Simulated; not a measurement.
H6O3SiSn, singlet, at a GFN2-xTB geometry (such geometries of metal compounds can be far from the true shape) (all electrons, no relativity); SC-NEVPT2/STO-3G, CASSCF(6,6).

The input:
Input for the program:
```yaml
crystal:
  periodic: [false, false, false]
  atoms:
    - {symbol: O, position_ang: [-0.76586122, -1.28898995, 1.46917176]}
    - {symbol: Sn, position_ang: [-0.20989442, -0.02579175, 0.01950515]}
    - {symbol: O, position_ang: [-1.11935233, -0.74308173, -1.61288066]}
    - {symbol: O, position_ang: [-1.22334327, 1.65009338, 0.43258203]}
    - {symbol: Si, position_ang: [2.28784681, 0.28112976, -0.21260588]}
    - {symbol: H, position_ang: [-1.31685951, -0.88493645, 2.13696636]}
    - {symbol: H, position_ang: [-1.56699329, -1.57430461, -1.46627206]}
    - {symbol: H, position_ang: [-1.87573295, 1.87438494, -0.22839375]}
    - {symbol: H, position_ang: [2.72951898, 1.00200538, 0.97904469]}
    - {symbol: H, position_ang: [2.86436505, -1.05887278, -0.29498890]}
    - {symbol: H, position_ang: [2.49902215, 1.05132068, -1.43611639]}
basis:
  gaussian:
    orbitals: STO-3G
magnetization: {spin_polarized: false}
correlation: {method: sc_nevpt2, electrons: all, active_space: {window: {electrons: 6, orbitals: 6}}}
```

Predict the main parts of the log of this run.


```
Functional definition: HF
757 factors; integrals over basis functions are off by at most 4.5e-5 eV
mean field evaluation 1: about -176159.7515 eV, gradient 3.5e1 eV
mean field evaluation 2: about -176159.8604 eV, gradient 3.6e1 eV
mean field evaluation 4: about -176165.0169 eV, gradient 1.5e0 eV
mean field evaluation 8: about -176165.0257 eV, gradient 9.8e-4 eV
mean field -176165.02568504 eV, -6473.9452849821 hartree, gradient 9.2e-7 eV, S^2 0.000000; 0 other end points of the search recorded, 0 dependent functions left out
reference -176165.02568504 eV, -6473.9452849821 hartree; 47, 47 occupied and 10, 10 virtual orbitals, 757 factors
state -176166.42125405 eV, -6473.9965711974 hartree
state -176166.42125405 eV, -6473.9965711974 hartree; corrected -176170.16054625 eV, -6474.1339876511 hartree
Total energy: -176170.16054625 eV, -6474.1339876511 hartree
```
